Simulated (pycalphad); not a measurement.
Source of the numbers: pycalphad with the COST 507 light-alloy database (1999); pressure 1 atm. No gas phase is included, though pure Zn would boil below 1450 K. The data set is of 1999 and partly superseded. Kinetics are ignored, which matters at the lower temperatures.

How does the equilibrium phase assembly of Zn-20.12Al (wt.%) change on cooling from 1450 K to 350 K?


| T (K) | phases above | phases below |
|---|---|---|
| 756.9 | liquid | fcc + liquid |
| 671.1 | fcc + liquid | fcc |
| 575.7 | fcc | fcc + hcp (Zn) |
Changes were sought between steps of 50 K, so a narrower field can be missed.
